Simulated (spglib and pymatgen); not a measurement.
# Re3Pd structure problem

```yaml
crystal:
  lattice:
    - [5.54034, 0.00000, 0.00000]
    - [-2.77017, 4.79808, 0.00000]
    - [0.00000, 0.00000, 4.41597]
  atoms:
    - { symbol: Re, position: [0.84036, 0.15964, 0.75000] }
    - { symbol: Re, position: [0.15964, 0.84036, 0.25000] }
    - { symbol: Re, position: [0.68072, 0.84036, 0.25000] }
    - { symbol: Re, position: [0.31928, 0.15964, 0.75000] }
    - { symbol: Re, position: [0.84036, 0.68072, 0.75000] }
    - { symbol: Re, position: [0.15964, 0.31928, 0.25000] }
    - { symbol: Pd, position: [0.66667, 0.33333, 0.25000] }
    - { symbol: Pd, position: [0.33333, 0.66667, 0.75000] }
```

Question: Give it as an XYZ file.

Answer: 
```xyz
8
Lattice="5.5403 0.0000 0.0000 -2.7702 4.7981 0.0000 0.0000 0.0000 4.4160" Properties=species:S:1:pos:R:3 pbc="T T T"
Re     4.2137     0.7660     3.3120
Re    -1.4435     4.0321     1.1040
Re     1.4435     4.0321     1.1040
Re     1.3267     0.7660     3.3120
Re     2.7702     3.2661     3.3120
Re     0.0000     1.5319     1.1040
Pd     2.7702     1.5994     1.1040
Pd     0.0000     3.1987     3.3120
```

Coordinates from mp-862586 of the Materials Project (computed, not measured). (spglib and pymatgen; tolerance 0.01 Å.)
